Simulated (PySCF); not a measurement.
Gas-phase reaction: 3 GeH3F = GeHF3 + 2 GeH3 + 2 H

Method: PySCF energies (xtb for GFN2) plus ideal-gas RRHO corrections (1 bar). † marks an energy on the PBE0/def2-TZVP geometry and frequencies; other levels use their own. CCSD(T) freezes the core. Open shells (unrestricted): GeH3 (multiplicity 2), H (multiplicity 2); the rest are closed-shell singlets. GFN2 has no spin-polarisation term. B3LYP is the form with VWN-RPA correlation. Ge: all electrons, no relativistic terms. GeHF3, GeH3: computed as isolated molecules; such fragments, hydroxides, amides, oligomers or adducts are transient or little studied in the gas. CCSD(T) isn't extrapolated to the basis-set limit; its ΔH°(298 K) is 640.7 kJ in def2-SVP and 669.7 kJ in def2-TZVPP. The harmonic model lacks anharmonicity and excited electronic states, which grow with temperature; levels with a mode under 35 cm⁻¹ are left out.

ΔH° and ΔS° at 298 K: B3LYP/def2-TZVP† 672 kJ, 228 J/K; CCSD(T)/def2-SVP† 641 kJ, 228 J/K; GFN2-xTB 863 kJ, 232 J/K; HF/def2-TZVP† 511 kJ, 228 J/K.

With the heat capacities included, give log10 K (1 bar) at 500, 800, 1000, 1400, 2500 K from B3LYP/def2-TZVP†, CCSD(T)/def2-SVP†, GFN2-xTB, HF/def2-TZVP†.


| T (K) | B3LYP/def2-TZVP† | CCSD(T)/def2-SVP† | GFN2-xTB | HF/def2-TZVP† |
|---|---|---|---|---|
| 500 | -58.1 | -54.8 | -77.9 | -41.3 |
| 800 | -31.4 | -29.4 | -43.8 | -20.9 |
| 1000 | -22.5 | -20.9 | -32.3 | -14.1 |
| 1400 | -12.3 | -11.1 | -19.2 | -6.2 |
| 2500 | -1.0 | -0.3 | -4.8 | 2.4 |
